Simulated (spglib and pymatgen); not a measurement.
**YIr₂: one structure**

A powder of YIr2 is cubic.

Simulated powder pattern, Mo Kα, λ = 0.71073 Å (kinematic, ideal powder, no thermal factors, no anomalous dispersion; the 18 strongest lines at most, above 1 %, up to 2θ = 45°):

| 2θ (°) | I/Imax (%) |
|---|---|
| 9.35 | 39 |
| 15.30 | 9.4 |
| 17.96 | 100 |
| 18.77 | 67 |
| 21.71 | 20 |
| 23.68 | 12 |
| 26.67 | 4.0 |
| 28.32 | 38 |
| 30.89 | 38 |
| 32.34 | 10 |
| 34.64 | 1.8 |
| 35.96 | 14 |
| 36.39 | 30 |
| 38.07 | 5.2 |
| 39.29 | 5.5 |
| 41.25 | 2.0 |
| 42.39 | 24 |
| 44.24 | 5.9 |

Q: What lattice and cell parameters give these lines?

A: With 1/d² = (h² + k² + l²)/a², the values of sin²θ stand in the ratios 3 : 8 : 11 : 12 : 16 : 19 : 24 : 27 : 32 : 35 : 40 : 43 : 44 : 48 : 51 : 56 : 59 : 64. Centring F, a = b = c = 7.5495 Å, α = β = γ = 90.00°. Lines: 9.35° (111), 15.30° (220), 17.96° (311), 18.77° (222), 21.71° (400), 23.68° (331), 26.67° (422), 28.32° (511)+(333), 30.89° (440), 32.34° (531), 34.64° (620), 35.96° (533), 36.39° (622), 38.07° (444), 39.29° (711)+(551), 41.25° (642), 42.39° (731)+(553), 44.24° (800). The structure behind the pattern has space group Fd-3m, origin choice 1 (No. 227); the lines alone need not fix it.

Structure: Materials Project mp-2762, relaxed with DFT. By spglib and pymatgen, symprec 0.01 Å.
